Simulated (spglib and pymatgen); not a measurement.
Simulated powder pattern, Fe Kα, λ = 1.93735 Å (kinematic, ideal powder, no thermal factors, no anomalous dispersion; the 14 strongest lines at most, above 1 %, up to 2θ = 90°):

```json
[
 {"2θ (°)": "36.10", "I/Imax (%)": "6.4"},
 {"2θ (°)": "38.56", "I/Imax (%)": "15"},
 {"2θ (°)": "41.11", "I/Imax (%)": "31"},
 {"2θ (°)": "42.98", "I/Imax (%)": "25"},
 {"2θ (°)": "45.33", "I/Imax (%)": "51"},
 {"2θ (°)": "52.66", "I/Imax (%)": "32"},
 {"2θ (°)": "53.85", "I/Imax (%)": "25"},
 {"2θ (°)": "54.52", "I/Imax (%)": "99"},
 {"2θ (°)": "56.50", "I/Imax (%)": "100"},
 {"2θ (°)": "67.14", "I/Imax (%)": "8.0"},
 {"2θ (°)": "71.50", "I/Imax (%)": "38"},
 {"2θ (°)": "72.53", "I/Imax (%)": "9.4"},
 {"2θ (°)": "78.80", "I/Imax (%)": "19"},
 {"2θ (°)": "79.79", "I/Imax (%)": "16"}
]
```

### Question
Which structure gives this pattern?
A. NaHO, Cmcm (No. 63), a = 3.3686 Å, b = 10.9025 Å, c = 3.3531 Å, α = β = γ = 90.00°
B. NaHO, P2₁/m (No. 11), a = 3.3779 Å, b = 3.3721 Å, c = 5.6069 Å, α = γ = 90.00°, β = 106.10°
C. NaHO, P2₁ (No. 4), a = 3.4259 Å, b = 3.3464 Å, c = 5.2952 Å, α = γ = 90.00°, β = 107.30°
D. NaHO, Pbcm (No. 57), a = 3.1260 Å, b = 5.8671 Å, c = 6.1043 Å, α = β = γ = 90.00°

### Answer
D, NaHO, Pbcm (No. 57), a = 3.1260 Å, b = 5.8671 Å, c = 6.1043 Å, α = β = γ = 90.00°

Other candidates: NaHO, DFT-relaxed, Materials Project mp-23891; NaHO, DFT-relaxed, Materials Project mp-23940; NaHO, DFT-relaxed, Materials Project mp-626000.

Structure: Materials Project mp-626778, relaxed with DFT. Analysis: spglib and pymatgen, 0.01 Å.
